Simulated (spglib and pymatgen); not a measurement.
**Ho$_{12}$(MnC$_{3}$)$_{5}$ in P-62m**

Space group P-62m (No. 189); a = b = 10.408 Å, c = 5.017 Å, α = β = 90.00°, γ = 120.00°

| atom | site | symmetry | x | y | z |
|---|---|---|---|---|---|
| Ho | 3g | m2m | 0.2061 | 0.2061 | 0.5000 |
| Ho | 6j | m.. | 0.2696 | 0.4553 | 0.0000 |
| Ho | 3g | m2m | 0.5707 | 0.5707 | 0.5000 |
| Mn | 3f | m2m | 0.0000 | 0.1538 | 0.0000 |
| Mn | 2d | -6.. | 0.3333 | 0.6667 | 0.5000 |
| C | 3f | m2m | 0.0000 | 0.3276 | 0.0000 |
| C | 3f | m2m | 0.2066 | 0.2066 | 0.0000 |
| C | 3f | m2m | 0.0000 | 0.4570 | 0.0000 |
| C | 6k | m.. | 0.2812 | 0.4773 | 0.5000 |

Q: How many optical modes are there at Γ, of which symmetry, and which show in IR and Raman spectra?

A: Point group -6m2, 32 atoms in the primitive cell, 96 modes. Γ = 10A1' + 10A2' + 22E' + 3A1'' + 9A2'' + 10E''. Acoustic: E' + A2''. IR active: 21E' + 8A2''. Raman active: 10A1' + 21E' + 10E''. Silent: 10A2' + 3A1''. (Labels as in phonopy's character tables, standard setting.)

The structure is the DFT-relaxed one (GGA, GGA+U or r2SCAN) of Materials Project entry mp-1212501. (spglib and pymatgen; tolerance 0.01 Å.)
